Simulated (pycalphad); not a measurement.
# Effect of Mg content in Al-Mg-Cu

CALPHAD calculation (pycalphad, COST 507 light-alloy database (1999)), 1 atm. The data set is of 1999 and partly superseded. Phase fractions are per mole of atoms.

```
alloy                       liquidus (K)  first solid  solidus (K)                         phases at 520 K
--------------------------  ------------  -----------  -----------  --------------------------------------
Al-0.4566Mg-7.659Cu (wt.%)           911          fcc          812  fcc 0.90, ALCU_THETA 0.09, SPHASE 0.01
Al-1.363Mg-7.666Cu (wt.%)            906          fcc          797  fcc 0.89, ALCU_THETA 0.06, SPHASE 0.05
Al-1.821Mg-7.67Cu (wt.%)             904          fcc          789  fcc 0.88, SPHASE 0.07, ALCU_THETA 0.05
Al-2.729Mg-7.678Cu (wt.%)            899          fcc          776  fcc 0.87, SPHASE 0.11, ALCU_THETA 0.01
```

Database names, with the compositions (at.%) that they take in these runs: ALCU_THETA: Al 67 Cu 32; SPHASE: Al 50 Mg 25 Cu 25.
